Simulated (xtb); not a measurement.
xtb input (GFN1-xTB):

```bash
xtb mol.xyz --gfn 1 --sp --chrg 0 --uhf 0
```
mol.xyz:
```
5

Br     1.98492860    -0.83374852     0.81234261
Ge     0.00000000    -0.00000000    -0.00000000
Br    -1.09755143    -1.64390063    -1.17811301
Br    -1.31595339     0.69428210     1.75533978
Br     0.42857621     1.78336705    -1.38956938
```

Output:

```
           -------------------------------------------------
          |                Calculation Setup                |
           -------------------------------------------------

           -------------------------------------------------
          |                 G F N 1 - x T B                 |
           -------------------------------------------------

        Reference                      10.1021/acs.jctc.7b00118
      * Hamiltonian:
        H0-scaling (s, p, d)           1.850000    2.250000    2.000000
        zeta-weighting                 0.000000
      * Dispersion:
        s8                             2.400000
        a1                             0.630000
        a2                             5.000000
        s9                             0.000000
      * Repulsion:
        kExp                           1.500000
        rExp                           1.000000
      * Coulomb:
        alpha                          2.000000
        third order                    atomic
        anisotropic                    false
      * Halogen bond correction:
        rad-scale                      1.300000
        damping                        0.440000

          ...................................................
          :                      SETUP                      :
          :.................................................:
          :  # basis functions                  50          :
          :  # atomic orbitals                  45          :
          :  # shells                           15          :
          :  # electrons                        32          :
          :  # halogen bonds                     0          :
          :  max. iterations                   250          :
          :  Hamiltonian                  GFN1-xTB          :
          :  restarted?                      false          :
          :  GBSA solvation                  false          :
          :  PC potential                    false          :
          :  electronic temp.          300.0000000     K    :
          :  accuracy                    1.0000000          :
          :  -> integral cutoff          0.2500000E+02      :
          :  -> integral neglect         0.1000000E-07      :
          :  -> SCF convergence          0.1000000E-05 Eh   :
          :  -> wf. convergence          0.2000000E-04 e    :
          :  Broyden damping             0.4000000          :
          :  net charge                          0          :
          :  unpaired electrons                  0          :
          ...................................................

 iter      E             dE          RMSdq      gap      omega  full diag
   1    -17.1824104 -0.171824E+02  0.674E+00    4.05       0.0  T
   2    -16.1053984  0.107701E+01  0.786E+00    5.95       1.0  T
   3    -17.3864310 -0.128103E+01  0.286E+00    4.31       1.0  T
   4    -17.4313242 -0.448931E-01  0.324E-01    4.50       1.0  T
   5    -17.4320226 -0.698434E-03  0.111E-01    4.53       1.0  T
   6    -17.4321275 -0.104920E-03  0.131E-02    4.52       3.4  T
   7    -17.4321291 -0.155919E-05  0.214E-03    4.52      20.9  T
   8    -17.4321291 -0.220214E-07  0.593E-04    4.52      75.4  T
   9    -17.4321291 -0.587262E-08  0.154E-05    4.52    2899.9  T
  10    -17.4321291 -0.401812E-11  0.749E-07    4.52   59714.3  T

   *** convergence criteria satisfied after 10 iterations ***

         #    Occupation            Energy/Eh            Energy/eV
      -------------------------------------------------------------
         1        2.0000           -0.7045434             -19.1716
       ...           ...                  ...                  ...
        10        2.0000           -0.4552292             -12.3874
        11        2.0000           -0.4357102             -11.8563
        12        2.0000           -0.4357102             -11.8563
        13        2.0000           -0.4357102             -11.8563
        14        2.0000           -0.4329106             -11.7801
        15        2.0000           -0.4329106             -11.7801
        16        2.0000           -0.4329106             -11.7801 (HOMO)
        17                         -0.2667267              -7.2580 (LUMO)
        18                         -0.1771909              -4.8216
        19                         -0.1771909              -4.8216
        20                         -0.1771909              -4.8216
        21                         -0.1078755              -2.9354
       ...                                ...                  ...
        45                          0.3533579               9.6154
      -------------------------------------------------------------
                  HL-Gap            0.1661839 Eh            4.5221 eV
             Fermi-level           -0.3498187 Eh           -9.5191 eV

 SCC (total)                   0 d,  0 h,  0 min,  0.017 sec
 SCC setup                      ...        0 min,  0.000 sec (  0.763%)
 Dispersion                     ...        0 min,  0.000 sec (  0.340%)
 classical contributions        ...        0 min,  0.000 sec (  0.179%)
 integral evaluation            ...        0 min,  0.005 sec ( 29.230%)
 iterations                     ...        0 min,  0.005 sec ( 29.439%)
 molecular gradient             ...        0 min,  0.006 sec ( 38.012%)
 printout                       ...        0 min,  0.000 sec (  1.749%)

         :::::::::::::::::::::::::::::::::::::::::::::::::::::
         ::                     SUMMARY                     ::
         :::::::::::::::::::::::::::::::::::::::::::::::::::::
         :: total energy             -17.399294246914 Eh    ::
         :: gradient norm              0.001117903428 Eh/a0 ::
         :: HOMO-LUMO gap              4.522093298917 eV    ::
         ::.................................................::
         :: SCC energy               -17.432129093030 Eh    ::
         :: -> electrostatic           0.008732388819 Eh    ::
         :: repulsion energy           0.036542544376 Eh    ::
         :: dispersion energy         -0.003707698260 Eh    ::
         :: halogen bond corr.         0.000000000000 Eh    ::
         :: add. restraining           0.000000000000 Eh    ::
         :: total charge              -0.000000000000 e     ::
         :::::::::::::::::::::::::::::::::::::::::::::::::::::

           -------------------------------------------------
          |                Property Printout                |
           -------------------------------------------------

    * Orbital Energies and Occupations

         #    Occupation            Energy/Eh            Energy/eV
      -------------------------------------------------------------
         1        2.0000           -0.7045434             -19.1716
       ...           ...                  ...                  ...
         4        2.0000           -0.7014403             -19.0872
         5        2.0000           -0.5679352             -15.4543
         6        2.0000           -0.4773470             -12.9893
         7        2.0000           -0.4773470             -12.9893
         8        2.0000           -0.4773470             -12.9893
         9        2.0000           -0.4552292             -12.3874
        10        2.0000           -0.4552292             -12.3874
        11        2.0000           -0.4357102             -11.8563
        12        2.0000           -0.4357102             -11.8563
        13        2.0000           -0.4357102             -11.8563
        14        2.0000           -0.4329106             -11.7801
        15        2.0000           -0.4329106             -11.7801
        16        2.0000           -0.4329106             -11.7801 (HOMO)
        17                         -0.2667267              -7.2580 (LUMO)
Note: The following floating-point exceptions are signalling: IEEE_DENORMAL
normal termination of xtb
        18                         -0.1771909              -4.8216
        19                         -0.1771909              -4.8216
        20                         -0.1771909              -4.8216
        21                         -0.1078755              -2.9354
        22                         -0.1078755              -2.9354
        23                         -0.1025151              -2.7896
        24                         -0.1025151              -2.7896
        25                         -0.1025151              -2.7896
        26                         -0.0834332              -2.2703
        27                         -0.0834332              -2.2703
       ...                                ...                  ...
        45                          0.3533579               9.6154
      -------------------------------------------------------------
                  HL-Gap            0.1661839 Eh            4.5221 eV
             Fermi-level           -0.3498187 Eh           -9.5191 eV

  Mulliken/CM5 charges         n(s)   n(p)   n(d)
     1Br   -0.09856 -0.06962   1.952  5.163 -0.016
     2Ge    0.39424  0.27849   1.217  1.500  0.889
     3Br   -0.09856 -0.06962   1.952  5.163 -0.016
     4Br   -0.09856 -0.06962   1.952  5.163 -0.016
     5Br   -0.09856 -0.06962   1.952  5.163 -0.016

Wiberg/Mayer (AO) data.
largest (>0.10) Wiberg bond orders for each atom

 ---------------------------------------------------------------------------
     #   Z sym  total        # sym  WBO       # sym  WBO       # sym  WBO
 ---------------------------------------------------------------------------
     1  35 Br   1.356 --     2 Ge   1.184
     2  32 Ge   4.737 --     1 Br   1.184     5 Br   1.184     3 Br   1.184
                             4 Br   1.184
     3  35 Br   1.356 --     2 Ge   1.184
     4  35 Br   1.356 --     2 Ge   1.184
     5  35 Br   1.356 --     2 Ge   1.184
 ---------------------------------------------------------------------------

Topologies differ in total number of bonds
Writing topology from bond orders to xtbtopo.mol

 dipole moment from electron density (au)
     X       Y       Z
   0.0000   0.0000  -0.0000  total (Debye):    0.000

           -------------------------------------------------
          | TOTAL ENERGY              -17.399294246914 Eh   |
          | GRADIENT NORM               0.001117903428 Eh/α |
          | HOMO-LUMO GAP               4.522093298917 eV   |
           -------------------------------------------------

------------------------------------------------------------------------
------------------------------------------------------------------------
 total:
 SCF:
```
